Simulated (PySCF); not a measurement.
Gas-phase reaction: 4 Au + C4H8 (cyclic) ⇌ 4 AuH + 4 CH

Computed with PySCF and rigid-rotor harmonic-oscillator thermochemistry at 1 bar. † marks an energy on the PBE0/def2-TZVP geometry and frequencies; other levels use their own. Open shells (unrestricted): Au (multiplicity 2), CH (multiplicity 2); the rest are closed-shell singlets. Spin-orbit splitting is ignored; it lowers the true energy and changes the entropy of CH. Au: scalar-relativistic def2 core potential, no spin-orbit coupling. Warning, spin contamination: CH (BLYP/def2-TZVP†, M06-2X/def2-TZVP†, PBE/def2-SVP, PBE0/def2-QZVP†, PBE0/def2-SVP†, PBE0/def2-TZVP, r2SCAN/def2-TZVP†, ωB97M-V/def2-TZVP†).

| level | ΔH°(298 K), kJ |
|---|---|
| BLYP/def2-TZVP† | ___ |
| M06-2X/def2-TZVP† | ___ |
| PBE/def2-SVP | ___ |
| PBE0/def2-QZVP† | ___ |
| PBE0/def2-SVP† | 2237 |
| PBE0/def2-TZVP | 2174 |
| r2SCAN/def2-TZVP† | 2044 |
| ωB97M-V/def2-TZVP† | 2132 |

Problem. Fill in the missing entries.

Solution. 
- BLYP/def2-TZVP†, ΔH°(298 K), kJ: 1957
- M06-2X/def2-TZVP†, ΔH°(298 K), kJ: 2232
- PBE/def2-SVP, ΔH°(298 K), kJ: 2180
- PBE0/def2-QZVP†, ΔH°(298 K), kJ: 2153
